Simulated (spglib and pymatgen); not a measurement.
# Sr₂ErCu₃(PbO₄)₂ in P4/mmm

Space group P4/mmm (No. 123); a = b = 3.8251 Å, c = 15.9816 Å, α = β = γ = 90.00°

```csv
atom,site,symmetry,x,y,z
Sr,2g,4mm,0.0000,0.0000,0.2204
Er,1a,4/mmm,0.0000,0.0000,0.0000
Cu,1b,4/mmm,0.0000,0.0000,0.5000
Cu,2h,4mm,0.5000,0.5000,0.1027
Pb,2h,4mm,0.5000,0.5000,0.3873
O,4i,2mm.,0.0000,0.5000,0.0897
O,2g,4mm,0.0000,0.0000,0.3834
O,2h,4mm,0.5000,0.5000,0.2504
```

All O atoms are moved by 0.15 Å along [111], the rest is kept.

Q: Give the symmetry of the changed crystal and its independent sites.

A: Monoclinic, point group m (order 2, from 16), Pearson symbol mS32. Geometry alone; nothing is said of energy. Sites in one of the equivalent settings:

Space group Cm (No. 8); a = b = 5.4095 Å, c = 15.9816 Å, α = β = γ = 90.00°

| atom | site | symmetry | x | y | z |
|---|---|---|---|---|---|
| Sr | 2a | m | 0.0000 | 0.0000 | 0.7796 |
| Sr | 2a | m | 0.0000 | 0.0000 | 0.2204 |
| Er | 2a | m | 0.0000 | 0.0000 | 0.0000 |
| Cu | 2a | m | 0.5000 | 0.5000 | 0.5000 |
| Cu | 2a | m | 0.0000 | 0.5000 | 0.8973 |
| Cu | 2a | m | 0.0000 | 0.5000 | 0.1027 |
| Pb | 2a | m | 0.0000 | 0.5000 | 0.3873 |
| Pb | 2a | m | 0.0000 | 0.5000 | 0.6127 |
| O | 4b | 1 | 0.2589 | 0.2500 | 0.9192 |
| O | 4b | 1 | 0.2589 | 0.2500 | 0.0986 |
| O | 2a | m | 0.0089 | 0.0000 | 0.3923 |
| O | 2a | m | 0.0089 | 0.0000 | 0.6255 |
| O | 2a | m | 0.0089 | 0.5000 | 0.7585 |
| O | 2a | m | 0.0089 | 0.5000 | 0.2593 |

The structure is the DFT-relaxed one (GGA, GGA+U or r2SCAN) of Materials Project entry mp-14825. (spglib and pymatgen; tolerance 0.01 Å.)
